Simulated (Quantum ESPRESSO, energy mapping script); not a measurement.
# CrAuS2: exchange couplings from total energies

How strongly do the moments of CrAuS2 couple under PBE+U (3.15 eV), QE, GBRV? The plan is to run several orders and fit a Heisenberg model.

Program: Quantum ESPRESSO 7.5. Level of theory: PBE with U = 3.15 eV on Cr d, ortho-atomic projectors; plane waves, U on orthogonalised atomic orbitals unless named otherwise, collinear spin, no spin–orbit coupling. Results are calculated unless marked as measured.

**1. The starting structure**

It takes space group R3m (No. 160, trigonal). The conventional cell has a = 3.482 Å, b = 3.482 Å, c = 21.463 Å, α = 90.00°, β = 90.00°, γ = 120.00°. Nearest to Cr lie 6 S at 2.37 to 2.38 Å. S has 1 Au at 2.31 Å and 3 Cr at 2.38 Å nearest. S has 1 Au at 2.31 Å and 3 Cr at 2.37 Å nearest. Nearest to Au lie 2 S at 2.31 Å. Farther neighbours and most contacts between anions are not listed.

Structure file:

```cif
data_structure
_symmetry_space_group_name_H-M 'P 1'
_symmetry_Int_Tables_number 1
_cell_length_a 7.4315
_cell_length_b 7.4315
_cell_length_c 7.4315
_cell_angle_alpha 27.100
_cell_angle_beta 27.100
_cell_angle_gamma 27.100
_cell_volume 75.13
loop_
_atom_site_label
_atom_site_type_symbol
_atom_site_fract_x
_atom_site_fract_y
_atom_site_fract_z
_atom_site_occupancy
Cr1 Cr 0.33327 0.33327 0.33327 1
S2 S 0.94030 0.94030 0.94030 1
S3 S 0.72530 0.72530 0.72530 1
Au4 Au 0.83270 0.83270 0.83270 1
```

A Hubbard U penalises fractional filling of the shell. It raises the cost of virtual hops to the neighbours, so couplings that rest on such hops usually weaken. These runs use Quantum ESPRESSO.

**2. Probe run**

One run in the crystal's own cell, under PBE with U = 2.8 eV on Cr d, ortho-atomic projectors, Quantum ESPRESSO with GBRV potentials, shows which elements keep a moment. Transition or f elements with 0.3 μB or more enter the spin model; moments induced on other atoms do not.

File pw.in:

```
&control
  calculation = 'scf'
  prefix = 'pw'
  outdir = './tmp/'
  pseudo_dir = './pseudo/'
  verbosity = 'low'
/
&system
  ibrav = 0
  nat = 4
  ntyp = 3
  ecutwfc = 45
  ecutrho = 360
  nbnd = 29
  occupations = 'smearing'
  smearing = 'fd'
  degauss = 0.00367493
  nspin = 2
  starting_magnetization(1) = 0.2143
/
&electrons
  conv_thr = 1.0e-08
  electron_maxstep = 120
  mixing_beta = 0.3
  mixing_mode = 'plain'
/
ATOMIC_SPECIES
  Cr 51.9961 Cr.upf
  S 32.0600 S.upf
  Au 196.9666 Au.upf
CELL_PARAMETERS angstrom
  1.74115000 1.00525342 7.15433333
  -1.74115000 1.00525342 7.15433333
  0.00000000 -2.01050684 7.15433333
ATOMIC_POSITIONS crystal
  Cr 0.33326667 0.33326667 0.33326667
  S 0.94030000 0.94030000 0.94030000
  S 0.72530000 0.72530000 0.72530000
  Au 0.83270000 0.83270000 0.83270000
K_POINTS automatic
  8 8 8 0 0 0
HUBBARD {ortho-atomic}
U Cr-3d 2.8
```

Command:

```console
> OMP_NUM_THREADS=1 mpirun -n 4 pw.x -nk 4 -in pw.in > pw.out
```

The log of the run:

```text
Program PWSCF v.7.5 starts
[...]
unit-cell volume          =     507.0243 (a.u.)^3
     number of atoms/cell      =            4
[...]
number of electrons       =        37.00
     number of Kohn-Sham states=           29
     kinetic-energy cutoff     =      45.0000  Ry
     charge density cutoff     =     360.0000  Ry
     scf convergence threshold =      1.0E-08
[...]
Exchange-correlation= SLA  PW   PBE  PBE
[...]
Hubbard projectors: ortho-atomic
     Hubbard parameters of DFT+U (Dudarev formulation) in eV:
[...]
atomic species   magnetization
[...]
6 Sym. Ops. (no inversion) found
[...]
number of k points=    65  Fermi-Dirac smearing, width (Ry)=  0.0037
[...]
Number of occupied Hubbard levels =    3.4000
     Atomic wfc used for Hubbard projectors are orthogonalized
[...]
iteration #  1     ecut=    45.00 Ry     beta= 0.30
[...]
Number of occupied Hubbard levels =    8.4487
[...]
total energy              =    -321.24477852 Ry
     estimated scf accuracy    <      38.86304335 Ry
     total magnetization       =     1.05 Bohr mag/cell
     absolute magnetization    =     1.96 Bohr mag/cell
     iteration #  2     ecut=    45.00 Ry     beta= 0.30
[...]
total energy              =    -333.75837651 Ry
     estimated scf accuracy    <     100.31605161 Ry
     total magnetization       =     0.11 Bohr mag/cell
     absolute magnetization    =     0.24 Bohr mag/cell
     iteration #  3     ecut=    45.00 Ry     beta= 0.30
[...]
total energy              =    -339.31591796 Ry
     estimated scf accuracy    <      15.40066760 Ry
     total magnetization       =     0.17 Bohr mag/cell
     absolute magnetization    =     0.36 Bohr mag/cell
[...]
total energy              =    -338.71370446 Ry
[...]
iteration # 18     ecut=    45.00 Ry     beta= 0.30
[...]
total energy              =    -338.71370456 Ry
     estimated scf accuracy    <       0.00000004 Ry
     total magnetization       =     3.00 Bohr mag/cell
     absolute magnetization    =     3.53 Bohr mag/cell
     iteration # 19     ecut=    45.00 Ry     beta= 0.30
[...]
Magnetic moment per site  (integrated on atomic sphere of radius R)
     atom   1 (R=0.132)  charge= 11.8408  magn=  2.8276
     atom   2 (R=0.128)  charge=  3.8917  magn= -0.0890
     atom   3 (R=0.128)  charge=  3.8982  magn= -0.0888
     atom   4 (R=0.128)  charge=  7.6242  magn= -0.0165
     End of self-consistent calculation
     =================== HUBBARD OCCUPATIONS ===================
     ------------------------ ATOM    1 ------------------------
     Tr[ns(  1)] (up, down, total) =   3.81920  0.59916  4.41837
     Atomic magnetic moment for atom   1 =   3.22004
     SPIN  1
     eigenvalues:
       0.453  0.453  0.970  0.972  0.972
     eigenvectors (columns):
       0.000 -0.000  1.000 -0.000  0.000
      -0.771 -0.331  0.000  0.182 -0.513
[...]
occupation matrix ns (before diag.):
[...]
SPIN  2
     eigenvalues:
[...]
eigenvectors (columns):
[...]
occupation matrix ns (before diag.):
[...]
0.000 -0.000  0.085  0.107 -0.000
       0.000  0.085 -0.000 -0.000  0.107
     Number of occupied Hubbard levels =    4.4184
     Number of k-points >= 100: set verbosity='high' to print the bands.
     the Fermi energy is     9.5643 ev
!    total energy              =    -338.71370460 Ry
     estimated scf accuracy    <          6.0E-09 Ry
     smearing contrib. (-TS)   =      -0.00000050 Ry
     internal energy E=F+TS    =    -338.71370411 Ry
     The total energy is F=E-TS. E is the sum of the following terms:
     one-electron contribution =    -130.34058739 Ry
     hartree contribution      =      86.89871563 Ry
     xc contribution           =    -101.78316697 Ry
     ewald contribution        =    -193.59806514 Ry
     Hubbard energy            =       0.10939977 Ry
     total magnetization       =     3.00 Bohr mag/cell
     absolute magnetization    =     3.53 Bohr mag/cell
     convergence has been achieved in  19 iterations
=------------------------------------------------------------------------------=
   JOB DONE.
=------------------------------------------------------------------------------=
```

It took 3.1 min on 4 MPI ranks of Arm Neoverse V2, shared host; peak memory 1.2 GiB; 13 min of CPU time.

Spin moment in the sphere by atom:

```
atom  spin moment in the sphere (μB)
 Cr1                            2.83
  S2                           -0.09
  S3                           -0.09
 Au4                           -0.02
```

The run ends ferromagnetic; Cr carries the moments.

**3. Parallel start in cell A (8 atoms)**

Each cell gets its own parallel run on the same mesh, so that most of the mesh error cancels in the differences.

The potential files are GBRV's for PBE; pw.x takes the functional from them.

File pw.in:

```
&control
  calculation = 'scf'
  prefix = 'pw'
  outdir = './tmp/'
  pseudo_dir = './pseudo/'
  verbosity = 'low'
/
&system
  ibrav = 0
  nat = 8
  ntyp = 3
  ecutwfc = 45
  ecutrho = 360
  nbnd = 53
  occupations = 'smearing'
  smearing = 'fd'
  degauss = 0.00367493
  nspin = 2
  starting_magnetization(1) = 0.2143
/
&electrons
  conv_thr = 2.0e-08
  electron_maxstep = 120
  mixing_beta = 0.3
  mixing_mode = 'plain'
/
ATOMIC_SPECIES
  Cr 51.9961 Cr.upf
  S 32.0600 S.upf
  Au 196.9666 Au.upf
CELL_PARAMETERS angstrom
  -3.48230000 0.00000000 0.00000000
  0.00000000 6.03152053 0.00000000
  1.74115000 -1.00525342 -7.15433333
ATOMIC_POSITIONS crystal
  Cr 0.50010000 0.83336667 0.00020000
  Cr 0.00010000 0.33336667 0.00020000
  S 0.58955000 0.52985000 0.17910000
  S 0.08955000 0.02985000 0.17910000
  S 0.91205000 0.63735000 0.82410000
  S 0.41205000 0.13735000 0.82410000
  Au 0.75095000 0.58365000 0.50190000
  Au 0.25095000 0.08365000 0.50190000
K_POINTS automatic
  7 4 7 0 0 0
HUBBARD {ortho-atomic}
U Cr-3d 3.15
```

The log of the run:

```text
[banner, memory and clock lines left out]
Program PWSCF v.7.5 starts
[...]
unit-cell volume          =    1014.0486 (a.u.)^3
     number of atoms/cell      =            8
[...]
number of electrons       =        74.00
     number of Kohn-Sham states=           53
     kinetic-energy cutoff     =      45.0000  Ry
     charge density cutoff     =     360.0000  Ry
     scf convergence threshold =      2.0E-08
[...]
Exchange-correlation= SLA  PW   PBE  PBE
[...]
Hubbard projectors: ortho-atomic
     Hubbard parameters of DFT+U (Dudarev formulation) in eV:
[...]
atomic species   magnetization
[...]
2 Sym. Ops. (no inversion) found
[...]
number of k points=    60  Fermi-Dirac smearing, width (Ry)=  0.0037
[...]
Number of occupied Hubbard levels =    6.8000
     Atomic wfc used for Hubbard projectors are orthogonalized
[...]
iteration #  1     ecut=    45.00 Ry     beta= 0.30
[...]
Number of occupied Hubbard levels =   16.7863
[...]
total energy              =    -643.65456215 Ry
     estimated scf accuracy    <      75.25261988 Ry
     total magnetization       =     2.26 Bohr mag/cell
     absolute magnetization    =     4.11 Bohr mag/cell
     iteration #  2     ecut=    45.00 Ry     beta= 0.30
[...]
total energy              =    -669.55539216 Ry
     estimated scf accuracy    <     178.40207930 Ry
     total magnetization       =     0.31 Bohr mag/cell
     absolute magnetization    =     0.49 Bohr mag/cell
     iteration #  3     ecut=    45.00 Ry     beta= 0.30
[...]
total energy              =    -678.19549025 Ry
     estimated scf accuracy    <      31.40920357 Ry
     total magnetization       =     0.22 Bohr mag/cell
     absolute magnetization    =     0.76 Bohr mag/cell
     iteration #  4     ecut=    45.00 Ry     beta= 0.30
[...]
total energy              =    -675.92774060 Ry
     estimated scf accuracy    <      18.43610934 Ry
     total magnetization       =     1.37 Bohr mag/cell
     absolute magnetization    =     1.95 Bohr mag/cell
     iteration #  5     ecut=    45.00 Ry     beta= 0.30
[...]
total energy              =    -677.16869960 Ry
     estimated scf accuracy    <       1.10657830 Ry
     total magnetization       =     5.17 Bohr mag/cell
     absolute magnetization    =     6.06 Bohr mag/cell
     iteration #  6     ecut=    45.00 Ry     beta= 0.30
[...]
total energy              =    -677.39179822 Ry
     estimated scf accuracy    <       1.98101259 Ry
     total magnetization       =     5.40 Bohr mag/cell
     absolute magnetization    =     5.84 Bohr mag/cell
     iteration #  7     ecut=    45.00 Ry     beta= 0.30
[...]
total energy              =    -677.07048585 Ry
     estimated scf accuracy    <       1.94538866 Ry
     total magnetization       =     5.56 Bohr mag/cell
     absolute magnetization    =     5.97 Bohr mag/cell
     iteration #  8     ecut=    45.00 Ry     beta= 0.30
[...]
total energy              =    -677.42184094 Ry
     estimated scf accuracy    <       0.24938946 Ry
     total magnetization       =     6.02 Bohr mag/cell
     absolute magnetization    =     7.22 Bohr mag/cell
     iteration #  9     ecut=    45.00 Ry     beta= 0.30
[...]
total energy              =    -677.41838909 Ry
     estimated scf accuracy    <       0.28790006 Ry
     total magnetization       =     6.01 Bohr mag/cell
     absolute magnetization    =     7.31 Bohr mag/cell
     iteration # 10     ecut=    45.00 Ry     beta= 0.30
[...]
total energy              =    -677.35581641 Ry
     estimated scf accuracy    <       0.18336966 Ry
     total magnetization       =     6.00 Bohr mag/cell
     absolute magnetization    =     7.29 Bohr mag/cell
[...]
total energy              =    -677.40025375 Ry
[...]
iteration # 16     ecut=    45.00 Ry     beta= 0.30
[...]
total energy              =    -677.40025894 Ry
     estimated scf accuracy    <       0.00000385 Ry
     total magnetization       =     6.00 Bohr mag/cell
     absolute magnetization    =     7.14 Bohr mag/cell
     iteration # 17     ecut=    45.00 Ry     beta= 0.30
[...]
total energy              =    -677.40026046 Ry
     estimated scf accuracy    <       0.00000098 Ry
     total magnetization       =     6.00 Bohr mag/cell
     absolute magnetization    =     7.14 Bohr mag/cell
     iteration # 18     ecut=    45.00 Ry     beta= 0.30
[...]
total energy              =    -677.40026105 Ry
     estimated scf accuracy    <       0.00000025 Ry
     total magnetization       =     6.00 Bohr mag/cell
     absolute magnetization    =     7.14 Bohr mag/cell
     iteration # 19     ecut=    45.00 Ry     beta= 0.30
[...]
total energy              =    -677.40026120 Ry
     estimated scf accuracy    <       0.00000010 Ry
     total magnetization       =     6.00 Bohr mag/cell
     absolute magnetization    =     7.15 Bohr mag/cell
     iteration # 20     ecut=    45.00 Ry     beta= 0.30
[...]
Magnetic moment per site  (integrated on atomic sphere of radius R)
     atom   1 (R=0.281)  charge= 11.8385  magn=  2.8505
     atom   2 (R=0.281)  charge= 11.8386  magn=  2.8506
     atom   3 (R=0.273)  charge=  3.8932  magn= -0.0959
     atom   4 (R=0.273)  charge=  3.8932  magn= -0.0959
     atom   5 (R=0.273)  charge=  3.8996  magn= -0.0956
     atom   6 (R=0.273)  charge=  3.8996  magn= -0.0956
     atom   7 (R=0.273)  charge=  7.6246  magn= -0.0187
     atom   8 (R=0.273)  charge=  7.6246  magn= -0.0187
     End of self-consistent calculation
     =================== HUBBARD OCCUPATIONS ===================
     ------------------------ ATOM    1 ------------------------
     Tr[ns(  1)] (up, down, total) =   3.82753  0.58234  4.40987
     Atomic magnetic moment for atom   1 =   3.24519
     SPIN  1
     eigenvalues:
       0.455  0.455  0.972  0.973  0.973
     eigenvectors (columns):
      -0.000  0.000  1.000  0.001  0.000
      -0.000 -0.838  0.000 -0.000 -0.545
       0.838 -0.000  0.000 -0.545  0.000
       0.545 -0.000 -0.001  0.838 -0.000
      -0.000 -0.545 -0.000  0.000  0.838
     occupation matrix ns (before diag.):
       0.972 -0.000  0.000  0.000  0.000
      -0.000  0.609 -0.000  0.000 -0.237
       0.000 -0.000  0.609 -0.237  0.000
       0.000  0.000 -0.237  0.819 -0.000
[...]
SPIN  2
     eigenvalues:
[...]
eigenvectors (columns):
[...]
occupation matrix ns (before diag.):
[...]
------------------------ ATOM    2 ------------------------
     Tr[ns(  2)] (up, down, total) =   3.82758  0.58237  4.40996
     Atomic magnetic moment for atom   2 =   3.24521
     SPIN  1
     eigenvalues:
[...]
eigenvectors (columns):
[...]
occupation matrix ns (before diag.):
[...]
SPIN  2
     eigenvalues:
[...]
eigenvectors (columns):
[...]
occupation matrix ns (before diag.):
       0.029  0.000 -0.000 -0.000  0.000
       0.000  0.173  0.000 -0.000  0.083
      -0.000  0.000  0.173  0.083  0.000
      -0.000 -0.000  0.083  0.104 -0.000
       0.000  0.083  0.000 -0.000  0.104
     Number of occupied Hubbard levels =    8.8198
     Number of k-points >= 100: set verbosity='high' to print the bands.
     the Fermi energy is     9.5512 ev
!    total energy              =    -677.40026126 Ry
     estimated scf accuracy    <       0.00000002 Ry
     smearing contrib. (-TS)   =      -0.00000117 Ry
     internal energy E=F+TS    =    -677.40026009 Ry
     The total energy is F=E-TS. E is the sum of the following terms:
     one-electron contribution =    -260.65034064 Ry
     hartree contribution      =     173.77950232 Ry
     xc contribution           =    -203.57598930 Ry
     ewald contribution        =    -387.19613013 Ry
     Hubbard energy            =       0.24269766 Ry
     total magnetization       =     6.00 Bohr mag/cell
     absolute magnetization    =     7.15 Bohr mag/cell
     convergence has been achieved in  20 iterations
```

Elapsed: 4.9 min, on 4 MPI ranks; peak memory 1.5 GiB; 19 min of CPU time.

Spin moment in the sphere by atom:

```
atom  spin moment in the sphere (μB)
 Cr1                            2.85
 Cr2                            2.85
  S3                           -0.10
  S4                           -0.10
  S5                           -0.10
  S6                           -0.10
 Au7                           -0.02
 Au8                           -0.02
```

The run ends ferromagnetic.

(Part 1 of 3 ends here.)

[Logs and program files are shortened in this print: banners, set-up blocks, solver, clock and traceback lines can be left out without a mark of their own.]

[Logs are printed without paths, hosts, clocks, repeated set-up lines and the standing remarks that a program may print on its own settings, such as how far it seeks lower states.]

[Hosts, paths, dates, database ids (printed as entryN), source tags and the programs' standing remarks are cut or masked in the printed files.]

[Where a cell is said to come from a database of computed structures, the database is the Materials Project.]
